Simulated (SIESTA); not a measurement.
# How a calculation on Ca₂TiN₂ (C2/m, 10 atoms in the cell) responds to its settings

```xyz
10
Lattice="5.4386 -2.5474 0.0000 5.4386 2.5474 0.0000 -2.8544 0.0000 6.1423" Properties=species:S:1:pos:R:3 pbc="T T T"
Ca     2.3945     0.0000     2.4583
Ca     5.6284     0.0000     3.6841
Ca     9.9685     0.0000     1.5245
Ca    -1.9456     0.0000     4.6179
Ti     6.6528     0.0000     0.7213
Ti     1.3701     0.0000     5.4210
N      7.7372     0.0000     2.3051
N      0.2857     0.0000     3.8372
N      3.2057     0.0000     4.8437
N      4.8172     0.0000     1.2986
```

Base run A: GGA PBEsol, numerical atomic orbitals TZP, PseudoDojo PBEsol standard norm-conserving potentials (rewritten from UPF to PSML) run with SIESTA 5.4.2, self-consistent single point.

Its settings: XC.functional = GGA; XC.authors = PBEsol; potentials = PseudoDojo PBEsol standard; PAO.BasisSize = TZP; PAO.EnergyShift = 0.01 Ry; MeshCutoff = 300 Ry; kgrid.MonkhorstPack = 4 4 3; OccupationFunction = MP; OccupationMPOrder = 0; ElectronicTemperature = 0.05 eV; MaxSCFIterations = 150; SCF.Mixer.Method = Broyden; SCF.Mixer.Weight = 0.2; SCF.Mixer.History = 6; SCF.DM.Tolerance = 1.0E-04.

The starting cell comes from a database of computed structures (which also holds hypothetical and non-ambient phases and stackings), without a prior relaxation at this level. Spin polarisation is off, so a magnetic state, if there is one, cannot be reached. Values carry the incompleteness of an atom-centred basis. The basis of the alkali or alkaline-earth atoms may lack their empty d shell, which can raise the gap.

ΔF is the free energy per atom less that of run A. A dash stands where there is no value to compare (another energy zero or no entropy term, no result, no spin, no clean gap, or a mesh too coarse for one). 

Run A gave: pressure (GPa) 2.62; largest force (eV/Å) 0.762; gap on the mesh (eV) 0.079; TS (meV/atom) 0.3.

Runs:
- B: ElectronicTemperature = 0.002 eV
- C: ElectronicTemperature = 0.01 eV
- D: ElectronicTemperature = 0.025 eV
- E: ElectronicTemperature = 0.1 eV
- F: ElectronicTemperature = 0.15 eV
- G: ElectronicTemperature = 0.2 eV
- H: ElectronicTemperature = 0.3 eV
- I: ElectronicTemperature = 0.5 eV
- J: ElectronicTemperature = 0.8 eV

Problem. What does run F change against A?

Solution. The free energy falls by 1.6 meV/atom, the pressure hardly changes (2.62 to 2.61 GPa), the largest force goes from 0.762 to 0.742 eV/Å and the gap on the mesh hardly changes (0.079 to 0.082 eV).

```json
[
 {"run": "A", "ΔF (meV/atom)": "0.00", "pressure (GPa)": "2.62", "largest force (eV/Å)": "0.762", "gap on the mesh (eV)": "0.079", "TS (meV/atom)": "0.3"},
 {"run": "B", "ΔF (meV/atom)": "0.08", "pressure (GPa)": "2.62", "largest force (eV/Å)": "0.766", "gap on the mesh (eV)": "0.079", "TS (meV/atom)": "0.0"},
 {"run": "C", "ΔF (meV/atom)": "0.08", "pressure (GPa)": "2.62", "largest force (eV/Å)": "0.766", "gap on the mesh (eV)": "0.079", "TS (meV/atom)": "0.0"},
 {"run": "D", "ΔF (meV/atom)": "0.08", "pressure (GPa)": "2.62", "largest force (eV/Å)": "0.766", "gap on the mesh (eV)": "0.079", "TS (meV/atom)": "0.0"},
 {"run": "E", "ΔF (meV/atom)": "-0.62", "pressure (GPa)": "2.61", "largest force (eV/Å)": "0.750", "gap on the mesh (eV)": "0.081", "TS (meV/atom)": "1.7"},
 {"run": "F", "ΔF (meV/atom)": "-1.60", "pressure (GPa)": "2.61", "largest force (eV/Å)": "0.742", "gap on the mesh (eV)": "0.082", "TS (meV/atom)": "3.3"},
 {"run": "G", "ΔF (meV/atom)": "-2.8", "pressure (GPa)": "2.62", "largest force (eV/Å)": "0.737", "gap on the mesh (eV)": "–", "TS (meV/atom)": "5.4"},
 {"run": "H", "ΔF (meV/atom)": "-6.1", "pressure (GPa)": "2.64", "largest force (eV/Å)": "0.729", "gap on the mesh (eV)": "–", "TS (meV/atom)": "11.9"},
 {"run": "I", "ΔF (meV/atom)": "-17.0", "pressure (GPa)": "2.73", "largest force (eV/Å)": "0.711", "gap on the mesh (eV)": "–", "TS (meV/atom)": "34.8"},
 {"run": "J", "ΔF (meV/atom)": "-44.7", "pressure (GPa)": "2.96", "largest force (eV/Å)": "0.679", "gap on the mesh (eV)": "–", "TS (meV/atom)": "92.0"}
]
```
